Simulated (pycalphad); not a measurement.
Phase fractions of Al-17.77Mn-7.09Fe (at.%)

All values are pycalphad results on the COST 507 light-alloy database (1999) (1 atm), not direct measurements. The data set is of 1999 and partly superseded. Amounts are mole fractions of atoms. Kinetics are ignored, which matters at the lower temperatures.

| T (°C) | liquid | AL8MN5_D810 | AL13FE4 | AL4MN | AL11MN4 |
|---|---|---|---|---|---|
| 1137 | 1.000 | - | - | - | - |
| 1057 | 0.638 | 0.362 | - | - | - |
| 977 | ___ | ___ | - | - | - |
| 897 | 0.026 | 0.917 | 0.057 | - | - |
| 817 | - | - | 0.379 | 0.123 | 0.498 |
| 737 | - | - | 0.396 | 0.113 | 0.490 |
| 657 | - | - | 0.415 | 0.102 | 0.483 |
| 577 | - | - | 0.434 | 0.091 | 0.476 |
| 497 | - | - | ___ | ___ | ___ |
| 417 | - | - | 0.474 | 0.065 | 0.461 |
| 337 | - | - | 0.497 | 0.050 | 0.453 |
| 257 | - | - | 0.520 | 0.035 | 0.445 |

Complete the blanks.


- 977, liquid: 0.264
- 977, AL8MN5_D810: 0.736
- 497, AL13FE4: 0.453
- 497, AL4MN: 0.078
- 497, AL11MN4: 0.468

Database names, with the compositions (at.%) that they take in these runs: AL8MN5_D810: Al 67-75 Mn 19-22 Fe 6-12; AL13FE4: Al 76 Fe 14-19 Mn 6-10; AL4MN: Al 80 Mn 18 Fe 1; AL11MN4: Al 73 Mn 26.
